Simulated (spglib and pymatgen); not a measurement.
**EuAl9Co2: a form to analyse**

An unreduced description of a crystal follows.

```xyz
12
Lattice="7.8090 0.0000 -3.8787 11.7135 -6.7628 -3.8787 0.0000 0.0000 -3.8787" Properties=species:S:1:pos:R:3 pbc="T T T"
Al    17.4982    -6.6269   -10.3637
Al     9.6892    -3.7304    -6.4851
Al    16.1021    -5.1787    -8.4244
Al     4.3886    -2.2822    -2.6064
Al     8.2931    -1.3124    -6.4851
Al    10.2454    -1.7973    -8.4244
Al     6.8970    -3.7304    -2.6064
Al    14.7061    -6.6269    -6.4851
Al     6.3408    -1.7973    -4.5457
Co     4.3886    -0.6701    -4.5457
Co     8.2930    -2.9244    -4.5457
Eu    12.1976    -5.1787    -8.4244
```

Question: Reduce this cell to its standard setting and name the space group.

Answer: Hexagonal, point group 6/mmm, Pearson symbol hP12; the primitive cell holds 12 atoms. Sites, in one of the equivalent choices of origin:

Space group P6/mmm (No. 191); a = b = 7.809 Å, c = 3.879 Å, α = β = 90.00°, γ = 120.00°

```
atom  site  symmetry       x       y       z
----  ----  --------  ------  ------  ------
Eu      1a     6/mmm  0.0000  0.0000  0.0000
Al      6m       mm2  0.4283  0.2141  0.5000
Al      3f       mmm  0.0000  0.5000  0.0000
Co      2c      -6m2  0.3333  0.6667  0.0000
```

Structure: Materials Project mp-21407, relaxed with DFT. By spglib and pymatgen, symprec 0.01 Å.
